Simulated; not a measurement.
This concerns the energy change from cell B to cell A (net 2 K added, other atoms rearranged, in a slab cell with 16 atoms a plane). Reaction: cell B + 2 K (bcc) → cell A. A negative value means that the right-hand side lies lower.

Cell A: a layer of MoS2 (R3m), 52 atoms, hexagonal cell of 12.61 Å (137.8 Å²), symmetry Cm within 0.02 Å, 5.8 Å thick under 16 Å of vacuum, in-plane vectors held at the crystal's; planes from bottom to top: S16 | Mo16 | S16 | K4, its two faces unlike (dipole correction applied); added, foreign or displaced atoms, above the top plane: K bound to 3 S at 3.02–3.16 Å; K bound to 3 S at 3.02–3.15 Å; K bound to 3 S at 3.02–3.20 Å; K bound to 3 S at 3.09–3.16 Å; the host is a cell whose start was taken from, or built on, an entry of a structure database, and that this text hasn't matched to a measured one; partly filled levels (a metallic host or states in the gap) with PBE; spin state with PBE: net moment 1.5 μB a cell, k-point mesh 2×2×1.
```
CELL_PARAMETERS angstrom
     12.61251     0.00000     0.00000
     -6.30625    10.92275     0.00000
      0.00000     0.00000    21.40747
ATOMIC_POSITIONS crystal
  S  0.16734 0.08465 0.36962
  Mo 0.08478 0.17001 0.44220
  S  0.16891 0.08613 0.51461
  S  0.16797 0.33642 0.36919
  Mo 0.08466 0.41959 0.44284
  S  0.16746 0.33536 0.51618
  S  0.16772 0.58714 0.36969
  Mo 0.08468 0.67039 0.44303
  S  0.16816 0.58633 0.51623
  S  0.16710 0.83737 0.36983
  Mo 0.07367 0.91439 0.44247
  S  0.16904 0.83961 0.51499
  S  0.41829 0.08661 0.36858
  Mo 0.33736 0.17232 0.44190
  S  0.41683 0.08604 0.51488
  S  0.41775 0.33766 0.36838
  Mo 0.33452 0.41961 0.44284
  S  0.41749 0.33665 0.51680
  S  0.41908 0.58719 0.36968
  Mo 0.33520 0.67075 0.44292
  S  0.41783 0.58635 0.51622
  S  0.41735 0.83508 0.36804
  Mo 0.33736 0.91999 0.44198
  S  0.41806 0.83652 0.51697
  S  0.66786 0.08666 0.36860
  Mo 0.58460 0.16967 0.44211
  S  0.66872 0.08607 0.51487
  S  0.66795 0.33633 0.36912
  Mo 0.58223 0.41670 0.44256
  S  0.66778 0.33602 0.51600
  S  0.67008 0.58726 0.37035
  Mo 0.58535 0.67043 0.44303
  S  0.66999 0.58599 0.51535
  S  0.66998 0.83749 0.36985
  Mo 0.58219 0.92009 0.44199
  S  0.67025 0.83969 0.51499
  S  0.91676 0.08455 0.36965
  Mo 0.83446 0.17240 0.44191
  S  0.91668 0.08600 0.51459
  S  0.91949 0.33765 0.36837
  Mo 0.83409 0.41668 0.44256
  S  0.91875 0.33666 0.51684
  S  0.91676 0.58724 0.37036
  Mo 0.84094 0.68227 0.44273
  S  0.91555 0.58599 0.51531
  S  0.91833 0.83682 0.36307
  Mo 0.84048 0.91421 0.44246
  S  0.91799 0.83612 0.52321
  K  0.59928 0.68253 0.63090
  K  0.08272 0.68227 0.63085
  K  0.57366 0.14799 0.63052
  K  0.01252 0.02583 0.63435
```

Cell B: a layer of MoS2 (R3m), 50 atoms, hexagonal cell of 12.61 Å (137.8 Å²), symmetry Cm within 0.02 Å, 5.6 Å thick under 16 Å of vacuum, in-plane vectors held at the crystal's; planes from bottom to top: S16 | Mo16 | S16 | K2, its two faces unlike (dipole correction applied); added, foreign or displaced atoms, above the top plane: two times K bound to 3 S at 2.96–3.03 Å; the host is a cell whose start was taken from, or built on, an entry of a structure database, and that this text hasn't matched to a measured one; spin state with PBE: run without spin, k-point mesh 2×2×1.
```xyz
50
Lattice="12.6125 0.0000 0.0000 -6.3063 10.9228 0.0000 0.0000 0.0000 21.4075" Properties=species:S:1:pos:R:3 pbc="T T T"
S      1.5959     0.9276     7.9342
Mo     0.0013     1.8291     9.4884
S      1.6066     0.9094    11.0377
S      0.0141     3.6582     7.9271
Mo    -1.6080     4.5795     9.4739
S      0.0067     3.6845    11.0264
S     -1.5914     6.3857     7.9013
Mo    -3.1608     7.2910     9.4804
S     -1.5931     6.3864    11.0493
S     -3.1566     9.1098     7.9111
Mo    -4.7340     9.9915     9.4836
S     -3.1569     9.1013    11.0558
S      4.7079     0.9302     7.9302
Mo     3.1565     1.9460     9.4926
S      4.7155     0.9291    11.0505
S      3.1617     3.6441     7.7890
Mo     1.6914     4.4903     9.4791
S      3.1417     3.6554    11.2117
S      1.5728     6.3587     7.9275
Mo    -0.0357     7.3045     9.4741
S      1.5465     6.3510    11.0256
S     -0.0050     9.1212     7.9058
Mo    -1.5855    10.0061     9.4879
S     -0.0014     9.1132    11.0583
S      7.8666     0.9246     7.9107
Mo     6.2977     1.8301     9.4887
S      7.8677     0.9243    11.0557
S      6.2827     3.6561     7.9298
Mo     4.6310     4.4960     9.4930
S      6.2881     3.6502    11.0509
S      4.7274     6.3558     7.9341
Mo     3.1499     7.2851     9.4885
S      4.7488     6.3551    11.0374
S      3.1488     9.0998     7.9164
Mo     1.5698    10.0285     9.4825
S      3.1464     9.1215    11.0438
S     11.0417     0.9233     7.9157
Mo     9.4473     1.8257     9.4823
S     11.0218     0.9148    11.0440
S      9.4455     3.6440     7.9066
Mo     7.8866     4.5695     9.4876
S      9.4541     3.6450    11.0565
S      7.8782     6.3786     7.9107
Mo     6.3255     7.3038     9.4836
S      7.8856     6.3828    11.0562
S      6.2990     9.1117     7.9014
Mo     4.7303    10.0180     9.4824
S      6.2980     9.1124    11.0696
K      3.1438     7.1853    13.3791
K      0.0876     1.8845    13.3794
```

Reference: K (bcc, Im-3m), 1 atom in the cell, k-point mesh 16×16×16 on the run's own vectors. Conventional cell: a = b = c = 5.1737 Å, α = β = γ = 90.00°.

Plane-wave PAW calculations with the program, its default PAW set, cutoff 420 eV, 500 eV for r2SCAN. The structures are at rest with PBE+D3(BJ), within the held lattices; other levels are single points on them. Neutral cells; Fermi-Dirac smearing of at most 0.10 eV in the solids, energies taken to zero width. The lattices are those relaxed with PBE+D3(BJ), so at other levels the solids can be strained, which adds to the spread. Larger cells are relaxed from a start prepared with the learned potential CHGNet till forces fall under 0.03 eV/Å, which some starts already meet. A dispersion term (D3(BJ), or D4 for r2SCAN) was computed beside these levels and is taken off wherever the name lacks it. The PAW files were made for PBE and serve at the other functionals too. Space groups of crystals are read within 0.01 Å. No zero-point or thermal terms. No structure search was made; lower ones may exist. The d electrons get no Hubbard U. Spin states are those reached from the starting moments, not proven ground states. No correction for cell size. The state moves with the level: A has a net moment of 1.1 μB with RPBE and 1.5 μB with PBE. The state moves with the level: A has a net moment of 1.9 μB with r2SCAN and 1.5 μB with PBE. The state moves with the level: A has a net moment of 1.9 μB with r2SCAN+D4 and 1.5 μB with PBE.

Levels: PBE, PBE+D3(BJ), LDA, RPBE, r2SCAN, r2SCAN+D4.

Problem. Do the levels agree on the sign?

Solution. downhill: PBE (-0.15), PBE+D3(BJ) (-0.57), LDA (-0.44), r2SCAN (-0.52), r2SCAN+D4 (-0.70); too close to call: RPBE (-0.03) (values in eV; within 0.05 eV of zero counts as too close to call). The levels shown span 0.67 eV, from r2SCAN+D4 (-0.70) to RPBE (-0.03).
